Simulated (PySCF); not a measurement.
SiClI₃, SMILES Cl[Si](I)(I)I.

Geometry: PBE-D3(BJ)/def2-SVP. The def2 effective core potentials stand for the cores of I; spin–orbit coupling is left out.

The numbers are results of HF/def2-TZVP (PySCF), not measurements.

Symmetry labels are those of the subgroup Cs that the program uses (full group C3v).

Computed valence orbital energies around the gap with their symmetry:
```tsv
orbital	symmetry	energy (eV)
HOMO−7	A'	-12.44
HOMO−6	A"	-12.44
HOMO−5	A'	-11.18
HOMO−4	A'	-11.03
HOMO−3	A"	-11.03
HOMO−2	A'	-10.47
HOMO−1	A"	-10.47
HOMO	A"	-10.23
LUMO	A'	0.62
LUMO+1	A'	2.54
LUMO+2	A"	2.54
LUMO+3	A'	2.92
```
